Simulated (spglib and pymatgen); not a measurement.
TmCd₂ in P6/mmm

```cif
data_Cd2Tm
_chemical_formula_sum 'Tm1 Cd2'
_space_group_name_H-M_alt 'P6/mmm'
_space_group_IT_number 191
_space_group_name_Hall '-P 6 2'
_cell_length_a 4.87707
_cell_length_b 4.87707
_cell_length_c 3.42043
_cell_angle_alpha 90.000
_cell_angle_beta 90.000
_cell_angle_gamma 120.000
loop_
_atom_site_label
_atom_site_type_symbol
_atom_site_symmetry_multiplicity
_atom_site_Wyckoff_symbol
_atom_site_fract_x
_atom_site_fract_y
_atom_site_fract_z
_atom_site_occupancy
Tm1 Tm 1 a 0.00000 0.00000 0.00000 1
Cd1 Cd 2 d 0.33333 0.66667 0.50000 1
```

Q: How many optical modes are there at Γ, of which symmetry, and which show in IR and Raman spectra?

A: Point group 6/mmm, 3 atoms in the primitive cell, 9 modes. Γ = B1g + E2g + 2A2u + 2E1u. Acoustic: A2u + E1u. IR active: A2u + E1u. Raman active: E2g. Silent: B1g. (Labels as in phonopy's character tables, standard setting.)

Coordinates from mp-11311 of the Materials Project (computed, not measured). (spglib and pymatgen; tolerance 0.01 Å.)
